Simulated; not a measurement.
Geometry (Å), basis def2-TZVPD:
```xyz
3

B      0.00000     0.00000    -0.81583
N      0.00000     0.00000     0.38359
H      0.00000     0.00000     1.39399
```

Output of a run of the program:

```
WARN dft: RAYON_NUM_THREADS=1 ignored (pool sized by the plan → 1); use --threads N
Functional definition: PBE
integrals: 0.01 GiB planned
395 factors; their error is unknown
mean field: 0.14 GiB planned
mean field evaluation 1: about -2136.2905 eV, gradient 1.3e2 eV
mean field evaluation 2: about -1974.8060 eV, gradient 2.0e2 eV
mean field evaluation 4: about -2165.0404 eV, gradient 2.3e1 eV
mean field evaluation 8: about -2166.2172 eV, gradient 6.9e-2 eV
mean field evaluation 16: about -2166.2113 eV, gradient 1.5e-5 eV
mean field evaluation 32: about -2166.2198 eV, gradient 3.7e-1 eV
mean field -2166.21126417 eV, -79.6067956475 hartree, gradient 7.1e-6 eV, S^2 0.000000; 3 other end points of the search recorded, 0 dependent functions left out
the calculation of the forces begins
reference -2166.21129605 eV, -79.6067968193 hartree; 6, 6 occupied and 77, 77 virtual orbitals, 395 factors
Total energy: -2166.21129605 eV, -79.6067968193 hartree
Atom 0 at    -0.000000    -0.000000    -0.815831 Å, force     0.000000     0.000000    -1.141370 eV/Å
Atom 1 at     0.000000     0.000000     0.383595 Å, force    -0.000000    -0.000000     0.793024 eV/Å
Atom 2 at     0.000000     0.000000     1.393992 Å, force    -0.000000    -0.000000     0.348346 eV/Å
Dipole moment:    -0.000000    -0.000000    -0.685121 e Å
```

Q: Write an input that produces this run.

A: This is not unique; one that fits is 
Input for the program:
```yaml
crystal:
  periodic: [false, false, false]
  atoms:
    - {symbol: B, position_ang: [-0.00000000, -0.00000000, -0.81583074]}
    - {symbol: N, position_ang: [0.00000000, 0.00000000, 0.38359459]}
    - {symbol: H, position_ang: [0.00000000, 0.00000000, 1.39399155]}
basis:
  gaussian:
    orbitals: def2-TZVPD
hamiltonian:
  xc: {name: PBE}
total_charge: 1
output: {forces: true}
```
